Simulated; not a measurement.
Output of an unnamed-code run (abridged):

```
WARN dft: RAYON_NUM_THREADS=1 ignored (pool sized by the plan → 1); use --threads N
Pseudopotentials: kind: paw
Pseudopotential: H, paw, valence charge 1
Pseudopotential: C, paw, valence charge 4
Pseudopotential: N, paw, valence charge 5
Pseudopotential: S, paw, valence charge 6
Crystal: 32 atoms, lattice volume = 380.160 Å³
Basis set: ecut = 500 eV, 9621 PW (Γ), exchange–correlation on 128×216×384 points (64 copies of the dense FFT grid, shifted against one another)
Bands: 80, of which v1, the nominal top of the filled ones, is band 48 counted from 1 (47 counted from 0)
Symmetry: 1 space group operations
Space group: P1 (ITA 1), of the structure as read, at distance tolerance 7.2e-5 Å
k-points: 14 of 24 (time reversal used)
PAW frozen core: C, regenerated for the run's functional
PAW frozen core: N, regenerated for the run's functional
PAW frozen core: S, regenerated for the run's functional
Initial density: superposition of atomic densities (neutral atoms: chi_scale 0, normalization atom), corrected by the library's trained network
Initial wavefunctions: pseudopotential atomic-orbital guess
Eigensolver: davidson
Functional: x = r2scan, c = r2scan; τ floored in thin density (d = 2e-4 eV/Å³)
SCF iter   1: F=—  HF=-7965.331227 eV  |F-HF|=—  |Δ(HF+E_count)|=         —  Δρ=7.38e-3  dr2=2.24e-1  dr2_τ=3.56e0  ethr=1.77e-3  ⟨swp⟩=7.1  Hψ=5820  notcnv=0  defer=41
all-band conjugate gradients solve this SCF's bands
preconditioner: auto → Resta (q_TF=auto, 2.169 Å⁻¹)
SCF iter   2: F=—  HF=-7964.524050 eV  |F-HF|=—  |Δ(HF+E_count)|=   8.07e-1  Δρ=4.54e-3  dr2=4.43e-2  dr2_τ=1.13e-2  ethr=2.34e-4  ⟨swp⟩=2.0  Hψ=2052  notcnv=0  defer=356
SCF iter   3: F=—  HF=-7964.509324 eV  |F-HF|=—  |Δ(HF+E_count)|=   1.47e-2  Δρ=1.98e-3  dr2=9.50e-3  dr2_τ=1.47e-3  ethr=4.62e-5  ⟨swp⟩=2.0  Hψ=1379  notcnv=0  defer=356
SCF iter   4: F=—  HF=-7964.497016 eV  |F-HF|=—  |Δ(HF+E_count)|=   1.23e-2  Δρ=8.82e-4  dr2=1.95e-3  dr2_τ=1.30e-4  ethr=9.90e-6  ⟨swp⟩=2.8  Hψ=1464  notcnv=0  defer=356
SCF iter   5: F=—  HF=-7964.499060 eV  |F-HF|=—  |Δ(HF+E_count)|=   2.04e-3  Δρ=2.88e-4  dr2=3.54e-4  dr2_τ=5.07e-5  ethr=2.03e-6  ⟨swp⟩=2.0  Hψ=1325  notcnv=0  defer=356
SCF iter   6: F=—  HF=-7964.499082 eV  |F-HF|=—  |Δ(HF+E_count)|=   2.13e-5  Δρ=7.08e-5  dr2=1.61e-5  dr2_τ=1.85e-6  ethr=3.68e-7  ⟨swp⟩=2.0  Hψ=1348  notcnv=0  defer=356
SCF iter   7: F=—  HF=-7964.499409 eV  |F-HF|=—  |Δ(HF+E_count)|=   3.28e-4  Δρ=2.96e-5  dr2=3.36e-6  dr2_τ=4.07e-7  ethr=1.68e-8  ⟨swp⟩=2.0  Hψ=1620  notcnv=0  defer=356
SCF iter   8: F=—  HF=-7964.499412 eV  |F-HF|=—  |Δ(HF+E_count)|=   2.43e-6  Δρ=1.40e-5  dr2=8.72e-7  dr2_τ=1.30e-7  ethr=3.50e-9  ⟨swp⟩=2.1  Hψ=1381  notcnv=0  defer=356
SCF iter   9: F=-7964.499412 eV  HF=-7964.499412 eV  |F-HF|=2.14e-8  |Δ(HF+E_count)|=   3.17e-8  Δρ=3.40e-6  dr2=4.40e-8  dr2_τ=6.84e-9  ethr=1.04e-10  ⟨swp⟩=13.3  Hψ=7694  notcnv=0
SCF 1 converged in 9 iterations: F = -7964.499412 eV  dr2 = 4.40e-8
SCF converged after 9 iterations
Free energy (F): -7964.499412 eV
Harris-Foulkes:  -7964.499412 eV  (|F-HF|=2.14e-8)
Internal energy: -7964.499412 eV  (E = F + TS)
E sigma→0 (E₀):  -7964.499412 eV
Fermi energy:    2.849566 eV
--- Per-component energies (eV) ---
  E_band       = -763.658947
  E_kinetic    = 2090.877834
  E_local      = -4974.507620  (includes V_loc(G=0)·N_el)
  E_nonlocal   = 637.587367
  E_hartree    = 1571.812413
  E_xc         = -1169.788703
  E_vxc        = -1520.203989  (∫ρ·V_xc dr)
  E_paw        = -3894.927874  (= ΣΔE_a)
  E_vpaw       = -232.653746  (= ΣTr[D̂ρ^β])
  E_aug_tail   = -0.008408  (compensation charges beyond the density's cutoff)
  E_vtau       = 91.623285  (kinetic-family band-sum trace: ∫τ·v_τ [+ j·A + Jᵃ·Aᵃ] dr)
  E_ewald      = -2224.769742
  E_core_change = -0.774679  (= ΣΔE_core)
  E_smearing   = -0.000000  (= −TS)
  E_closure    = -0.000000  (closes the sum)
  Σ components = -7964.499412   (vs F -7964.499412, Δ=0.00e0)
--- Forces (eV/Å), atoms counted from 1 ---
  atom   1  H      3.80311692    -1.44271513    -4.46943967
  atom   2  H     -3.57987210    -1.41233878     4.00877539
  atom   3  H     -7.42659982     2.93402124     8.78714186
  atom   4  H      4.11913769     1.47436216    -4.75536712
  atom   5  H      1.64550121     1.08408667     2.85146185
  atom   6  H     -2.46965639     1.45446726    -3.79069734
   [... 21 lines left out ...]
  atom  28  H     -4.77969401     6.49705890     2.05790455
  atom  29  S      0.37826092    -0.79782792    -0.85711049
  atom  30  S     -0.48934591    -0.52369641     0.91764967
  atom  31  S     -0.07093397     0.13261639     0.13216266
  atom  32  S      0.24549461     0.54201348    -0.37417106
  max |Σ_I F_I| component: 1.08e-4 eV/Å
--- Stress (GPa, compression-positive) ---
       12.819303      -3.743582      -1.536743
       -3.743582      13.043924       1.189187
       -1.536738       1.189185      12.445214
  P = ⅓ Tr σ = 12.7695 GPa (127.695 kbar)
  The stress holds the Pulay correction. Without it, at fixed plane waves, as pw.x and ABINIT print it: P = 12.6913 GPa
--- Band table (eV; the first three rows and the last of 14) ---
  k-point 0: bands = ["-21.5615", "-21.3459", "-21.0207", "-20.9421", "-17.9428", "-17.8074", "-17.5748", "-17.1849", "-13.4105", "-13.2418", "-13.0612", "-12.9494", "-10.0510", "-9.5560", "-9.5228", "-9.5138", "-9.3753", "-9.2801", "-9.2608", [...]
  k-point 1: bands = ["-21.5615", "-21.3459", "-21.0207", "-20.9421", "-17.9428", "-17.8074", "-17.5748", "-17.1849", "-13.4104", "-13.2417", "-13.0615", "-12.9495", "-10.0510", "-9.5511", "-9.5233", "-9.5186", "-9.3749", "-9.2803", "-9.2602", [...]
  k-point 2: bands = ["-21.5611", "-21.3456", "-21.0203", "-20.9419", "-17.9447", "-17.8093", "-17.5771", "-17.1881", "-13.3891", "-13.2441", "-13.0276", "-12.9668", "-10.0566", "-9.5757", "-9.5546", "-9.5225", "-9.3827", "-9.2862", "-9.2602", [...]
  k-point 13: bands = ["-21.5344", "-21.3176", "-20.9911", "-20.9131", "-17.9246", "-17.7884", "-17.5541", "-17.1605", "-13.3360", "-13.1809", "-12.9680", "-12.8977", "-10.1443", "-9.6178", "-9.5767", "-9.5175", "-9.4646", "-9.3753", "-9.3300", [...]
```

The structure:

```
CELL_PARAMETERS angstrom
      4.13800     0.00000     0.00000
      0.00000     7.07400     0.00000
     -1.63834     0.00000    12.98707
ATOMIC_POSITIONS crystal
  H  0.56278 0.30339 0.06072
  H  0.43121 0.80328 0.43997
  H  0.43628 0.69466 0.93507
  H  0.56930 0.19877 0.56197
  H  0.60710 0.37803 0.17000
  H  0.40103 0.87375 0.32828
  H  0.40346 0.62125 0.83191
  H  0.58869 0.12714 0.66867
  C  0.07506 0.82458 0.11249
  C  0.91806 0.32928 0.39055
  C  0.92097 0.17356 0.88847
  C  0.07941 0.67351 0.61526
  N  0.14739 0.70875 0.05672
  N  0.86014 0.20997 0.44460
  N  0.86236 0.28869 0.94353
  N  0.14546 0.79747 0.55732
  H  0.31253 0.43344 0.08951
  H  0.68953 0.93669 0.41111
  H  0.68838 0.56756 0.90710
  H  0.30545 0.06204 0.58883
  N  0.44891 0.34174 0.11342
  N  0.54529 0.83711 0.38595
  N  0.55202 0.66182 0.88795
  N  0.44957 0.16086 0.61274
  H  0.33253 0.23242 0.12800
  H  0.66689 0.73576 0.37087
  H  0.66606 0.77000 0.87022
  H  0.34035 0.26340 0.62878
  S  0.98199 0.98970 0.19615
  S  0.01711 0.48475 0.30289
  S  0.00814 0.01016 0.80636
  S  0.98655 0.50645 0.69458
```

Q: Reconstruct the input of this run.

A: Other spellings and defaults could give the same log, and not every line can be read from it. The input that was run (DFT, r2SCAN, plane waves, default PAW files made with PBE):

Input for the unnamed code:
```yaml
# H4CSN2
crystal:
  lattice:
    - [4.138000, 0.000000, 0.000000]
    - [0.000000, 7.074000, 0.000000]
    - [-1.638345, 0.000000, 12.987068]
  atoms:
    - { symbol: H, position: [0.562781, 0.303394, 0.060721] }
    - { symbol: H, position: [0.431207, 0.803280, 0.439969] }
    - { symbol: H, position: [0.436279, 0.694657, 0.935065] }
    - { symbol: H, position: [0.569305, 0.198770, 0.561965] }
    - { symbol: H, position: [0.607102, 0.378028, 0.169995] }
    - { symbol: H, position: [0.401034, 0.873751, 0.328280] }
    - { symbol: H, position: [0.403460, 0.621249, 0.831906] }
    - { symbol: H, position: [0.588692, 0.127142, 0.668666] }
    - { symbol: C, position: [0.075061, 0.824581, 0.112489] }
    - { symbol: C, position: [0.918057, 0.329279, 0.390546] }
    - { symbol: C, position: [0.920970, 0.173561, 0.888474] }
    - { symbol: C, position: [0.079408, 0.673515, 0.615261] }
    - { symbol: N, position: [0.147394, 0.708754, 0.056724] }
    - { symbol: N, position: [0.860136, 0.209973, 0.444596] }
    - { symbol: N, position: [0.862361, 0.288690, 0.943529] }
    - { symbol: N, position: [0.145461, 0.797467, 0.557325] }
    - { symbol: H, position: [0.312527, 0.433441, 0.089515] }
    - { symbol: H, position: [0.689528, 0.936688, 0.411109] }
    - { symbol: H, position: [0.688379, 0.567560, 0.907099] }
    - { symbol: H, position: [0.305445, 0.062043, 0.588835] }
    - { symbol: N, position: [0.448910, 0.341740, 0.113423] }
    - { symbol: N, position: [0.545287, 0.837110, 0.385955] }
    - { symbol: N, position: [0.552024, 0.661823, 0.887953] }
    - { symbol: N, position: [0.449571, 0.160863, 0.612745] }
    - { symbol: H, position: [0.332529, 0.232416, 0.128000] }
    - { symbol: H, position: [0.666887, 0.735761, 0.370870] }
    - { symbol: H, position: [0.666064, 0.769996, 0.870222] }
    - { symbol: H, position: [0.340350, 0.263403, 0.628779] }
    - { symbol: S, position: [0.981986, 0.989704, 0.196148] }
    - { symbol: S, position: [0.017113, 0.484750, 0.302894] }
    - { symbol: S, position: [0.008139, 0.010164, 0.806358] }
    - { symbol: S, position: [0.986555, 0.506446, 0.694582] }
basis:
  ecutwfc: 500.0 eV
kpoints:
  mp_grid:
    grid: [4, 3, 2]
hamiltonian:
  xc: r2scan
  pseudopotentials:
    kind: paw
scf:
  occupations:
    method: gaussian
    width: 0.136 eV
output:
  forces: true
  eigenvalues: true
  stress: true
```

The starting cell comes from a database of published, mostly measured structures (it also holds non-ambient and calculated ones), without a prior relaxation at this level. Its atoms were displaced at random from the sites of space group no. 14. With a pressure of about 13 GPa the cell is away from its equilibrium volume at this level. Forces in this geometry exceed 1 eV/Å. The unnamed code's pressure includes its estimate of the finite-basis (Pulay) stress.

The unnamed code is a first-principles code.
